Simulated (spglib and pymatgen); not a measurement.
Space group Fddd, origin choice 1 (No. 70); a = 5.965 Å, b = 13.522 Å, c = 23.107 Å, α = 90.00°, β = 90.00°, γ = 90.00°

| atom | site | symmetry | x | y | z |
|---|---|---|---|---|---|
| K | 16g | ..2 | 0.0000 | 0.0000 | 0.1804 |
| Nb | 8a | 222 | 0.0000 | 0.0000 | 0.0000 |
| Ag | 8b | 222 | 0.5000 | 0.5000 | 0.5000 |
| S | 32h | 1 | 0.0355 | 0.1478 | 0.3078 |

Task: Do the factor-group analysis of the Γ-point phonons.

Result: Point group mmm, 16 atoms in the primitive cell, 48 modes. Γ = 4Ag + 6B1g + 7B2g + 7B3g + 4Au + 6B1u + 7B2u + 7B3u. Acoustic: B1u + B2u + B3u. IR active: 5B1u + 6B2u + 6B3u. Raman active: 4Ag + 6B1g + 7B2g + 7B3g. Silent: 4Au. (Labels as in phonopy's character tables, standard setting.)

The structure is the DFT-relaxed one (GGA, GGA+U or r2SCAN) of Materials Project entry mp-15214. Worked out with spglib and pymatgen to 0.01 Å.
